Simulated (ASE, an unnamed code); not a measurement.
# Molecular dynamics of random fcc alloy of Ir and Pd (108 atoms)

Aim: follow random fcc alloy of Ir and Pd (108 atoms) for a short time with forces from DFT, then look at structure and electrons in the last frame.

Calculated with the unnamed code; Kohn-Sham DFT, revPBE, PAW (set soft_2), plane waves.

## 1. The structure

The cell holds 108 atoms: 27 Pd and 81 Ir. Its edges and angles: a = 11.555 Å, b = 11.555 Å, c = 11.555 Å, α = 90.0°, β = 90.0°, γ = 90.0°. It derives from Ir (fcc) and Pd, repeated 3×3×3. Fcc Ir, 3 x 3 x 3 conventional cells, 27 of 108 Ir sites given to Pd at random (x = 0.250), lattice by Vegard's rule (a = 3.852 Å); not relaxed, displaced by a Gaussian of 0.02 Å.

Limits known from the start: The host structure and its lattice constant were typed by rule, without a check against the phase diagram. The electron count is odd and the run has no spin polarisation. No spin–orbit coupling is included, so levels derived from the heavy atoms are approximate.

## 2. Dynamics started at 300 K

A Nosé–Hoover thermostat steers the temperature while disturbing the dynamics little. The time step is 2.0 fs.

input.yaml reads:

```yaml
crystal:
  lattice:
    - [11.5554, 0.0, 0.0]
    - [0.0, 11.5554, 0.0]
    - [0.0, 0.0, 11.5554]
  atoms:
    - { symbol: Pd, position: [0.99667, 0.99857, 0.99676] }
    - { symbol: Pd, position: [0.9976, 0.16719, 0.16536] }
    - { symbol: Ir, position: [0.16478, 0.00038, 0.16679] }
    - { symbol: Pd, position: [0.167, 0.16431, 0.99962] }
    [... 98 atom lines left out ...]
    - { symbol: Ir, position: [0.83397, 0.66648, 0.49974] }
    - { symbol: Ir, position: [0.83065, 0.83271, 0.33485] }
    - { symbol: Pd, position: [0.66478, 0.66599, 0.6654] }
    - { symbol: Pd, position: [0.66523, 0.83424, 0.83199] }
    - { symbol: Pd, position: [0.83385, 0.6684, 0.83339] }
    - { symbol: Ir, position: [0.83236, 0.8355, 0.66785] }
kpoints:
  mp_grid: { grid: [1, 1, 1] }
hamiltonian:
  xc: revpbe
scf:
  occupations: { method: fermi_dirac, width: 0.1 }
output:
  forces: true
md:
  timestep: 2.0
  n_steps: 56
  ensemble: nvt_nose_hoover
  temperature: 300
  initial_velocities: maxwell_boltzmann
  seed: 6643
```

The run is started by

```bash
$ dft run input.yaml --threads 32 --pin off --max-ram 143360MiB --backend cuda --events-out ev --progress --plain --runs-dir out
```

Run time: 25 s. Hardware: 1 × NVIDIA GB200 with 32 threads of Arm Neoverse V2, shared host; peak memory 1.3 GiB; 1.8 min of CPU time.

That memory is the host's; the program planned up to 5.7 GiB on the GPU. Forces of this run were stored rounded, and per-atom blocks of the log weren't kept.

The program notes that it switched symmetry off.

Rows from the run:

```csv
time (fs),T (K),potential (meV/atom),conserved (meV/atom)
0.0,300,0.0,0.00
8.0,300,0.0,0.00
14.0,295,0.7,0.00
22.0,280,2.5,0.00
30.0,260,5.2,0.00
38.0,238,8.1,0.00
44.0,222,10.3,0.01
52.0,204,12.8,0.01
60.0,193,14.5,0.01
68.0,191,15.2,0.01
74.0,195,15.1,0.01
82.0,208,14.1,0.01
90.0,226,12.6,0.01
98.0,247,10.7,0.00
104.0,263,9.3,0.00
112.0,282,7.6,0.00
```

Mean square displacement from the first frame to the last: Pd 0.0092 Å², Ir 0.014 Å².

The mean square displacement by time lag:

```csv
time lag (fs),Ir (Å²),Pd (Å²)
2.0,1.3e-5,1.7e-5
4.0,5.3e-5,6.8e-5
6.0,1.2e-4,1.5e-4
8.0,2.1e-4,2.7e-4
12.0,4.7e-4,6.0e-4
14.0,6.3e-4,8.0e-4
16.0,8.2e-4,0.00103
20.0,0.00125,0.00157
22.0,0.00150,0.00187
24.0,0.00177,0.00219
26.0,0.00205,0.00252
30.0,0.00267,0.00322
32.0,0.00300,0.00359
34.0,0.00334,0.00396
38.0,0.00406,0.00471
40.0,0.00443,0.00508
42.0,0.00480,0.00545
44.0,0.00519,0.00582
48.0,0.00596,0.00652
50.0,0.00636,0.00685
52.0,0.00675,0.00717
56.0,0.00753,0.00776
```

Over the second half of 112 fs the temperature averages 222 K, rising from about 193 to 268 K (means over the first and last quarter of that half). The conserved energy stays within 0.01 meV/atom. From first frame to last Ir has the largest mean square displacement, 0.014 Å² at the end; the farthest move is 0.23 Å. The mean temperature of 222 K lies well off the 300 K of the input, so the thermostat hasn't yet brought the run to equilibrium. The run spans 0.11 ps, too short for its means to be equilibrium values.

## 3. Structure statistics late in the run

The g(r) is a mean over the second half; what follows it is taken at the last frame.

Density 19.8 g/cm³, 14.29 Å³ an atom.

Mean of 16 frames. g(r), total and by pair (bins of 0.1 Å):

```csv
r (Å),total,Ir-Ir,Ir-Pd,Pd-Pd
2.45,0.00,0.00,0.00,0.00
2.55,1.08,1.78,0.20,0.10
2.65,5.95,7.44,4.13,3.46
2.75,8.62,7.05,10.80,10.00
2.85,2.53,1.99,3.44,1.89
2.95,0.22,0.14,0.35,0.20
3.05,0.00,0.00,0.00,0.00
3.15,0.00,0.00,0.00,0.00
3.25,0.00,0.00,0.00,0.00
3.35,0.00,0.00,0.00,0.00
3.45,0.00,0.00,0.00,0.00
3.55,0.01,0.02,0.01,0.00
3.65,0.17,0.12,0.23,0.32
3.75,1.15,1.09,1.10,1.92
3.85,1.99,1.77,2.37,1.66
3.95,1.07,1.28,0.77,0.89
4.05,0.21,0.30,0.09,0.07
4.15,0.00,0.00,0.00,0.00
4.25,0.00,0.00,0.00,0.00
4.35,0.00,0.00,0.00,0.00
4.45,0.05,0.07,0.01,0.00
4.55,0.71,0.79,0.63,0.43
4.65,4.50,4.53,4.62,3.42
4.75,5.22,4.65,5.97,5.79
4.85,1.63,1.81,1.45,1.10
4.95,0.15,0.21,0.08,0.00
5.05,0.01,0.01,0.00,0.00
5.15,0.00,0.01,0.00,0.00
5.25,0.15,0.17,0.14,0.04
5.35,1.16,1.09,1.28,1.13
5.45,2.12,1.88,2.42,2.42
5.55,1.00,1.17,0.79,0.79
5.65,0.15,0.23,0.05,0.06
5.75,0.01,0.02,0.00,0.00
5.85,0.04,0.05,0.04,0.00
5.95,0.84,0.93,0.63,1.37
6.05,3.19,3.19,3.15,3.36
6.15,2.75,2.71,2.81,2.74
6.25,0.52,0.56,0.42,0.72
6.35,0.02,0.02,0.02,0.00
6.45,0.02,0.03,0.01,0.00
6.55,0.39,0.38,0.44,0.26
6.65,0.88,0.89,0.86,0.92
6.75,0.64,0.63,0.59,0.93
```

Bonds by pair of elements; cutoffs follow the first minimum of g(r), held within bounds set by covalent radii, and pairs that aren't listed don't count as bonded:

```csv
pair A-B,cutoff (Å),bonds,mean length (Å),spread (Å),shortest (Å),B about A,A about B
Ir-Ir,3.23,359,2.70,0.076,2.54,8.86,8.86
Ir-Pd,3.27,254,2.76,0.067,2.55,3.14,9.41
Pd-Pd,3.23,35,2.73,0.059,2.61,2.59,2.59
```

How many atoms have how many bonded neighbours:

```csv
element,mean,12
Ir,12,81
Pd,12,27
```

For some of the pairs, g(r) has its first main peak near 2.69 Å (Ir-Ir), 2.75 Å (Ir-Pd) and 2.74 Å (Pd-Pd). With the cutoffs above, all Ir atoms have 12 and all Pd atoms have 12 bonded neighbours.

## 4. Single point at the last frame

The last frame is solved once more, with the analyses that the dynamics left out.

input.yaml reads:

```yaml
crystal:
  lattice:
    - [11.5554, 0.0, 0.0]
    - [0.0, 11.5554, 0.0]
    - [0.0, 0.0, 11.5554]
  atoms:
    - { symbol: Pd, position: [0.00147, 0.00211, 0.00176] }
    - { symbol: Pd, position: [0.99937, 0.1648, 0.17978] }
    - { symbol: Ir, position: [0.17988, 0.9919, 0.17569] }
    - { symbol: Pd, position: [0.16364, 0.16819, 1.0e-05] }
    [... 98 atom lines left out ...]
    - { symbol: Ir, position: [0.82774, 0.67084, 0.50235] }
    - { symbol: Ir, position: [0.83155, 0.83389, 0.3325] }
    - { symbol: Pd, position: [0.66445, 0.66597, 0.66384] }
    - { symbol: Pd, position: [0.6588, 0.83485, 0.82847] }
    - { symbol: Pd, position: [0.8382, 0.66506, 0.82964] }
    - { symbol: Ir, position: [0.83533, 0.84004, 0.65695] }
kpoints:
  mp_grid: { grid: [2, 2, 2] }
hamiltonian:
  xc: revpbe
scf:
  occupations: { method: fermi_dirac, width: 0.1 }
output:
  forces: true
  stress: true
  populations: true
  dos:
    method: { smearing: { sigma: 0.1 } }
    de: 0.1
    projected: { site_lists: { Ir: [Ir], Pd: [Pd] } }
  eigenvalues: true
  write_density: true
  write_potential: true
  volumetric_format: npy
```

It took 5.9 s on 1 × NVIDIA GB200 with 32 threads; peak memory 6 GiB.

That memory is the host's; the program planned up to 59.9 GiB on the GPU.

Read from the output:

```yaml
free_energy: -1155938.3049 eV
free_energy_per_atom: -10703.1325 eV/atom
scf_cycles: 9
pressure: 14 GPa
r_m_s_force_component: 0.6709 eV/Å
longest_force: 2.134 eV/Å
fermi_energy: 24.43 eV
levels_partly_filled_by_over_2_per_cent: 361
spilling_of_the_projection: 0.01404
```

Length of the force by element:

```csv
element,coordination,atoms,mean length of the force (eV/Å),spread,least,most
Ir,all,81,1.14,0.473,0.0969,2.13
Pd,all,27,0.815,0.383,0.266,1.68
```

Density of states as counts of states in windows of 1 eV (from the Fermi level), total and some projections:

```csv
from (eV),to (eV),total,Ir d,Pd d,Ir s
-10,-9,6.6,0.2,0.0,6.1
-9,-8,14.5,1.7,0.4,12.1
-8,-7,57.7,31.6,4.9,20.3
-7,-6,121.9,85.8,17.9,15.6
-6,-5,115.5,79.6,28.6,4.3
-5,-4,146.7,90.5,46.6,5.7
-4,-3,182.4,113.6,56.0,6.7
-3,-2,124.5,74.4,40.2,4.6
-2,-1,122.6,81.6,31.9,4.0
-1,0,110.3,81.3,21.9,3.4
0,1,124.2,102.1,14.8,4.1
1,2,42.4,29.8,2.3,5.9
2,3,32.4,11.6,1.5,10.2
3,4,24.3,5.7,0.6,5.0
4,5,21.5,3.8,0.4,6.1
```

Between -26 and -10 eV lie 2 more states.

The stored curve holds about 1004 of the 1863 electrons; the rest, give or take the few that broadening carries across the Fermi level, lie in deeper levels below its range.

Not all projections were asked for or kept, so they needn't add up to the total.

The levels nearest the highest filled one (over half full), pooled over k-points and spins:

```csv
level less the highest filled one (eV),occupation
-0.009,1.05
-0.0037,1.03
-0.0011,1.01
-7.0e-4,1.01
-1.0e-4,1.01
0,1.01
0.0027,0.995
0.0035,0.991
0.0149,0.934
0.0164,0.927
0.0181,0.918
0.0182,0.917
```

Within 0.4 eV of the Fermi level the largest share is Ir d (79 % of the projected weight).

## 5. Summary of results

| Item | Value |
| --- | --- |
| mean temperature, second half | 222.5 K |
| temperature swing, second half | 30.43 K |
| slope of the conserved energy against time, by least squares | 0.0526 meV/atom/ps |
| free energy per atom | -10703.1325 eV/atom |
| density | 19.85 g/cm³ |
| pressure | 14 GPa |
| r.m.s. force component | 0.6709 eV/Å |
| wall time of the 2 DFT runs | 31 s |

What this shows: Over the second half of 112 fs the temperature averages 222 K, rising from about 193 to 268 K (means over the first and last quarter of that half). The conserved energy stays within 0.01 meV/atom. The mean temperature of 222 K lies well off the 300 K of the input, so the thermostat hasn't yet brought the run to equilibrium. The run spans 0.11 ps, too short for its means to be equilibrium values. With the cutoffs above, all Ir atoms have 12 and all Pd atoms have 12 bonded neighbours. 361 levels are partly filled, by over 2 % (on the run's k-points), as in a metal.

Caveats: The dynamics ran on a 1×1×1 mesh and the single point on 2×2×2, so their forces and energies differ by that too. The pressure of 14 GPa is that of one thermal frame at a volume set beforehand, without the kinetic term.

[Logs are printed without paths, hosts, clocks, repeated set-up lines and the standing remarks that a program may print on its own settings, such as how far it seeks lower states.]

[Hosts, paths, dates, database ids (printed as entryN), source tags and the programs' standing remarks are cut or masked in the printed files.]
